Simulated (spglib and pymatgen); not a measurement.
Space group I4/mmm (No. 139); a = 3.790 Å, b = 3.790 Å, c = 8.664 Å, α = 90.00°, β = 90.00°, γ = 90.00°

```json
[
 {"atom": "Ta", "site": "2a", "symmetry": "4/mmm", "x": "0.0000", "y": "0.0000", "z": "0.0000"},
 {"atom": "Ga", "site": "2b", "symmetry": "4/mmm", "x": "0.0000", "y": "0.0000", "z": "0.5000"},
 {"atom": "Ga", "site": "4d", "symmetry": "-4m2", "x": "0.0000", "y": "0.5000", "z": "0.2500"}
]
```

All Ga atoms are moved by 0.15 Å along [111], the rest is kept.

### Question
What space group results, and how do the sites split?

### Answer
Monoclinic, point group m (order 2, from 16), Pearson symbol mS8. (No energy is implied.) Sites in one of the equivalent settings:

Space group Cm (No. 8); a = 5.3604 Å, b = 5.3604 Å, c = 5.0940 Å, α = 90.00°, β = 121.75°, γ = 90.00°

| atom | site | symmetry | x | y | z |
|---|---|---|---|---|---|
| Ta | 2a | m | 0.0000 | 0.0000 | 0.0000 |
| Ga | 2a | m | 0.0000 | 0.5000 | 0.9706 |
| Ga | 4b | 1 | 0.0000 | 0.2500 | 0.4706 |

The structure is the DFT-relaxed one (GGA, GGA+U or r2SCAN) of Materials Project entry mp-11416. By spglib and pymatgen, symprec 0.01 Å.
